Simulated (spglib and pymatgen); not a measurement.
Total pair distribution g(r) of the ideal crystal, all pairs weighted alike, broadened by a Gaussian of σ = 0.08 Å:

| r (Å) | g(r) |
|---|---|
| 2.2 | 0.00 |
| 2.3 | 0.01 |
| 2.4 | 0.14 |
| 2.5 | 0.68 |
| 2.6 | 0.71 |
| 2.7 | 0.16 |
| 2.8 | 0.12 |
| 2.9 | 0.85 |
| 3.0 | 1.81 |
| 3.1 | 2.88 |
| 3.2 | 3.08 |
| 3.3 | 1.88 |
| 3.4 | 2.08 |
| 3.5 | 1.16 |
| 3.6 | 0.58 |
| 3.7 | 0.88 |
| 3.8 | 0.84 |
| 3.9 | 1.21 |
| 4.0 | 2.16 |
| 4.1 | 2.09 |
| 4.2 | 1.24 |
| 4.3 | 0.86 |
| 4.4 | 0.56 |
| 4.5 | 0.15 |
| 4.6 | 0.30 |
| 4.7 | 1.16 |
| 4.8 | 1.58 |
| 4.9 | 0.72 |
| 5.0 | 0.28 |
| 5.1 | 0.23 |
| 5.2 | 0.44 |
| 5.3 | 0.38 |
| 5.4 | 0.34 |
| 5.5 | 0.25 |
| 5.6 | 0.47 |
| 5.7 | 1.23 |
| 5.8 | 1.51 |
| 5.9 | 1.29 |
| 6.0 | 1.34 |

To which candidate does the pair distribution belong?
A) Ge(SbTe2)2, R3m, hexagonal axes (No. 160), a = b = 4.2819 Å, c = 44.5733 Å, α = β = 90.00°, γ = 120.00°
B) Ge2Sb2Te5, P-3m1 (No. 164), a = b = 4.2941 Å, c = 17.1014 Å, α = β = 90.00°, γ = 120.00°
C) Yb8Ge3Sb5, I4/mmm (No. 139), a = b = 16.1774 Å, c = 6.8177 Å, α = β = γ = 90.00°
D) GeSbTe3, R3m, hexagonal axes (No. 160), a = b = 4.2070 Å, c = 29.6144 Å, α = β = 90.00°, γ = 120.00°

C, Yb8Ge3Sb5, I4/mmm (No. 139), a = b = 16.1774 Å, c = 6.8177 Å, α = β = γ = 90.00°

Other candidates: Ge2Sb2Te5, DFT-relaxed, Materials Project mp-1224375; Ge(SbTe2)2, DFT-relaxed, Materials Project mp-1224348; GeSbTe3, DFT-relaxed, Materials Project mp-1224339.

Structure: Materials Project mp-569159, relaxed with DFT. By spglib and pymatgen, symprec 0.01 Å.
